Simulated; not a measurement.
Breaking a bond: SiH (cation, charge +1), singlet.

MRCISD+Q = FIC MRCISD+Q on CASSCF(4,5)/cc-pVQZ, frozen core; NEVPT2 = SC NEVPT2 on CASSCF(4,5)/cc-pVQZ, frozen core; UHF/cc-pVQZ.

Total energies in hartree (comparable only within one method and basis):

```
R / Å    MRCISD+Q      NEVPT2         UHF
-----  ----------  ----------  ----------
1.24   -289.23004  -289.21554  -289.13472
1.31   -289.24722  -289.23291  -289.15177
1.38   -289.25737  -289.24325  -289.16167
1.43   -289.26133  -289.24735  -289.16538
1.46   -289.26264  -289.24874  -289.16651
1.52   -289.26330  -289.24959  -289.16675
1.57   -289.26223  -289.24867  -289.16525
1.62   -289.26000  -289.24659  -289.16252
1.63   -289.25943  -289.24606  -289.16184
1.79   -289.24673  -289.23383  -289.14695
1.88   -289.23769  -289.22504  -289.13628
2.03   -289.22165  -289.20938  -289.11682
2.28   -289.19608  -289.18435  -289.09553
2.56   -289.17324  -289.16197  -289.08562
2.74   -289.16252  -289.15147  -289.08264
3.06   -289.15020  -289.13943  -289.08023
3.27   -289.14560  -289.13495  -289.07966
3.76            —           —  -289.07874
4.15            —           —  -289.07832
4.54            —           —  -289.07808
5.41            —           —  -289.07785
6.03            —           —  -289.07779
```

A dash means that the run gave no value there, or that the column was ended at a point which the program doubted or which failed a test of continuity chosen for this set; such a test can also cut sound points.

The unrestricted determinant behind UHF is spin-contaminated at 1.24 to 1.79, 2.03 to 6.03 Å (<S²> up to 1.0, against 0.00 for a pure singlet).
